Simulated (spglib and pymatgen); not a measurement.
Space group I4/mmm (No. 139); a = 3.931 Å, b = 3.931 Å, c = 12.496 Å, α = 90.00°, β = 90.00°, γ = 90.00°

```
atom  site  symmetry       x       y       z
----  ----  --------  ------  ------  ------
Tb      4e       4mm  0.0000  0.0000  0.3376
Te      2a     4/mmm  0.0000  0.0000  0.0000
O       4d      -4m2  0.0000  0.5000  0.2500
```

### Question
Decompose the zone-centre vibrations into irreducible representations and say which are IR or Raman active.

### Answer
Point group 4/mmm, 5 atoms in the primitive cell, 15 modes. Γ = A1g + B1g + 2Eg + 3A2u + 3Eu. Acoustic: A2u + Eu. IR active: 2A2u + 2Eu. Raman active: A1g + B1g + 2Eg. Silent: none. (Labels as in phonopy's character tables, standard setting.)

Coordinates from mp-16036 of the Materials Project (computed, not measured). By spglib and pymatgen, symprec 0.01 Å.
